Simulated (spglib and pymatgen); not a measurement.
Simulated powder pattern, Co Kα, λ = 1.79026 Å (kinematic, ideal powder, no thermal factors, no anomalous dispersion; the 14 strongest lines at most, above 1 %, up to 2θ = 90°):

```
2θ (°)  I/Imax (%)
------  ----------
30.23           23
32.92           33
35.53           28
40.69           43
43.21           23
44.62           44
44.65           33
45.19           31
45.76           40
47.05           34
48.05           40
48.10           36
48.43           25
49.75          100
```

### Question
To which candidate does the pattern belong?
A. Sm2Si5Ru3, P4/mnc (No. 128), a = b = 10.7572 Å, c = 5.7115 Å, α = β = γ = 90.00°
B. Lu2Si5Ru3, P4/mnc (No. 128), a = b = 10.6248 Å, c = 5.5160 Å, α = β = γ = 90.00°
C. Zr2Si4Ru3, C2/c (No. 15), a = 18.9769 Å, b = 5.3532 Å, c = 13.3104 Å, α = γ = 90.00°, β = 127.75°
D. Dy3(Si3Ru)4, Cmce (No. 64), a = 18.5170 Å, b = 8.1365 Å, c = 8.1371 Å, α = β = γ = 90.00°

### Answer
C, Zr2Si4Ru3, C2/c (No. 15), a = 18.9769 Å, b = 5.3532 Å, c = 13.3104 Å, α = γ = 90.00°, β = 127.75°

Other candidates: Dy3(Si3Ru)4, DFT-relaxed, Materials Project mp-1202318; Sm2Si5Ru3, DFT-relaxed, Materials Project mp-697708; Lu2Si5Ru3, DFT-relaxed, Materials Project mp-669402.

The structure is the DFT-relaxed one (GGA, GGA+U or r2SCAN) of Materials Project entry mp-510274. Worked out with spglib and pymatgen to 0.01 Å.
